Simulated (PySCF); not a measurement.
NaH, SMILES [NaH]. Atoms are numbered in the order given.

```xyz
2

Na     0.0000     0.0000    -0.1572
H      0.0000     0.0000     1.7296
```

Coordinates come from a PBE-D3(BJ)/def2-TZVPD optimisation.

These are PBE-D3(BJ)/def2-TZVPD (PySCF) values and carry that method's errors.

Frequencies are harmonic and unscaled.

```json
[
 {"mode": "1", "ν (cm⁻¹)": "1142", "IR (km/mol)": "165.4", "moving atoms (share of kinetic energy)": "H 96 %"}
]
```
